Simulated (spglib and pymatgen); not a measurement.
```cif
data_Cl2Lu2O8W2
_chemical_formula_sum 'Lu2 W2 Cl2 O8'
_space_group_name_H-M_alt 'P-1'
_space_group_IT_number 2
_space_group_name_Hall '-P 1'
_cell_length_a 5.98628
_cell_length_b 6.53533
_cell_length_c 6.95966
_cell_angle_alpha 73.443
_cell_angle_beta 77.167
_cell_angle_gamma 70.707
loop_
_space_group_symop_operation_xyz
  'x, y, z'
  '-x, -y, -z'
loop_
_atom_site_label
_atom_site_type_symbol
_atom_site_symmetry_multiplicity
_atom_site_Wyckoff_symbol
_atom_site_fract_x
_atom_site_fract_y
_atom_site_fract_z
_atom_site_occupancy
Lu1 Lu 2 i 0.24136 0.20199 0.86747 1
W1 W 2 i 0.37811 0.35617 0.26516 1
Cl1 Cl 2 i 0.00410 0.02723 0.22418 1
O1 O 2 i 0.34777 0.25562 0.53504 1
O2 O 2 i 0.57670 0.53062 0.19126 1
O3 O 2 i 0.08856 0.52019 0.19270 1
O4 O 2 i 0.47736 0.12436 0.13225 1
```

### Question
What layers does a cut along (001) meet, and what is the surface unit cell?

### Answer
Surface mesh 5.986 Å × 6.535 Å, angle 109.3°, area 36.93 Å². The stacking repeats (up to a lateral shift) every 6.604 Å. Layers (atoms within 0.1 Å grouped), per mesh:

| layer | height (Å) | atoms | gap to next (Å) |
|---|---|---|---|
| 1 | 0.00 | O Lu | 0.39 |
| 2 | 0.39 | O2 | 0.21 |
| 3 | 0.61 | Cl | 0.27 |
| 4 | 0.88 | W | 1.32 |
| 5 | 2.20 | O | 0.46 |
| 6 | 2.66 | O | 1.32 |
| 7 | 3.98 | W | 0.27 |
| 8 | 4.25 | Cl | 0.21 |
| 9 | 4.46 | O2 | 0.39 |
| 10 | 4.86 | Lu O | 1.75 |

Structure: Materials Project mp-1103690, relaxed with DFT. Worked out with spglib and pymatgen to 0.01 Å.
